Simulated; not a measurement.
# Effort and miss along a sweep of vacuum between outermost atoms (Å): a (001) slab of SrTiO3 (cut from a parent of space group no. 221; 15 atoms in the cell)

Cell: a = 3.9471 Å, b = 3.9471 Å, c = 23.7818 Å, α = 90.00°, β = 90.00°, γ = 90.00°.

Method of the run: PBE, PAW files (plane waves).

Base settings: basis.ecutwfc = 420 eV; kpoints.mp_grid.grid = 5 5 1; hamiltonian.xc = pbe; hamiltonian.pseudopotentials = {kind: paw} (the program's default PAW files); scf.occupations.method = methfessel_paxton; scf.occupations.width = 0.05 eV; efield.axis = 3; efield.dipole_correction = true.

Misses are taken against the tightest run, 28.0, which need not be fully converged itself.

The count of work is k-points × plane waves × bands × iterations; it is no time, and leaves out set-up, grids and terms that scale otherwise. Core times come from one kind of shared machine and are given to one figure; runs under 30 s give none.

The starting cell comes from a database of computed structures (which also holds hypothetical and non-ambient phases and stackings), without a prior relaxation at this level. The slab is cut from that crystal, and its faces are unrelaxed. Its lattice was rescaled in the plane by a random factor within 2.5 % of one. Spin polarisation is off, though cut faces can carry moments; a gap of a slab can lie between surface states. In the base run, forces exceed 1 eV/Å.

| vacuum between outermost atoms (Å) | gap on the mesh less reference (eV) | count of work / reference | core time / reference (rough) |
|---|---|---|---|
| 6.0 | 0.089 | 0.46 | – |
| 8.0 | 0.080 | 0.37 | 0.4 |
| 10.0 | 0.081 | 0.55 | 0.4 |
| 12.0 | 0.043 | 0.48 | 0.5 |
| 14.0 | 0.017 | 0.53 | 0.5 |
| 15.0 | 0.011 | 0.55 | 0.5 |
| 18.0 | 0.003 | 0.58 | 0.6 |
| 22.0 | 0.001 | 0.79 | 0.7 |
| 28.0 | 0.000 | 1.0 | 1 |

Coarsest setting among those run that, with all tighter ones, holds the gap on the mesh within 0.05 eV of the reference: 12.0, off by 0.043 eV; its saving against the reference is no more than about a factor of 2 in the count of work.

Coarsest setting among those run that, with all tighter ones, holds the gap on the mesh within 0.02 eV of the reference: 14.0, off by 0.017 eV; its saving against the reference is no more than about a factor of 2 in the count of work.

Left out of this page: 3 runs of the series unsound by tests on forces, stress, charge or solver warnings.

Keys are those of the program.
